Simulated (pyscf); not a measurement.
H₂C=CH–OH + OH• -> H₂C=CH–O–OH + H• (substitution at O; doublet surface; H–O broken, O–O formed). Structures and frequencies: ωB97X-D3(BJ)/def2-SVP in PySCF. Energies in kJ/mol from the separated reactants.

```csv
level,barrier,reaction energy
ωB97X-D3(BJ)/def2-TZVP,331.4,+272.2
B3LYP-D3(BJ)/def2-TZVP,303.9,+279.0
PBE0-D3(BJ)/def2-TZVP,310.4,+268.4
M06-2X/def2-TZVP,333.1,+272.1
ωB97M-D3(BJ)/def2-TZVP,…,…
HF/def2-TZVP,…,+358.6
```

**Question.** Fill in the missing entries.

**Answer.** 
- ωB97M-D3(BJ)/def2-TZVP, barrier: 329.5
- ωB97M-D3(BJ)/def2-TZVP, reaction energy: +276.1
- HF/def2-TZVP, barrier: 448.8

The functionals in the table span 29.2 kJ/mol in this barrier, from B3LYP-D3(BJ) to M06-2X. On the reactant side the descent ends in a complex, 16.7 kJ/mol under the separated species and 348.1 kJ/mol under the saddle at ωB97X-D3(BJ)/def2-TZVP. The same reactants have a lower exit, to •H₂C–CH₂–O–OH (barrier +306.1 kJ/mol at ωB97M-D3(BJ), against +329.5 kJ/mol here). H₂C=CH–OH lies 43.6 kJ/mol over its isomer H₃C–CH=O, and others may lie lower still (electronic energy, ωB97M-D3(BJ)). H₂C=CH–O–OH lies 400.3 kJ/mol over its isomer H₃C–C(=O)–OH, and others may lie lower still (electronic energy, ωB97M-D3(BJ)). One saddle was located; it need not be the lowest between these sides. The angle at the attacked O is 147°. Left out: the spin-orbit lowering of OH.
